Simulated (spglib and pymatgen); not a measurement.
Space group Im-3 (No. 204); a = b = c = 7.495 Å, α = β = γ = 90.00°

```
atom  site  symmetry       x       y       z
----  ----  --------  ------  ------  ------
Eu      2a      m-3.  0.0000  0.0000  0.0000
Fe      8c      .-3.  0.2500  0.2500  0.2500
Cu      6b     mmm..  0.0000  0.0000  0.5000
O      24g       m..  0.0000  0.1665  0.3115
```

Problem. Which tensor components does the point group allow?

Solution. 
- Point group: m-3
- Centre of inversion: yes
- Chiral (Sohncke) group: no
- Spontaneous polarisation: forbidden
- Dielectric tensor: 1 independent; non-zero ε11, ε22, ε33
- Piezoelectric tensor: all zero
- Elastic tensor: 3 independent; non-zero C11, C12, C13, C22, C23, C33, C44, C55, C66

(Cartesian frame: a along x, b in the xy plane; Voigt indices.)

Structure: Materials Project mp-1190091, relaxed with DFT. By spglib and pymatgen, symprec 0.01 Å.
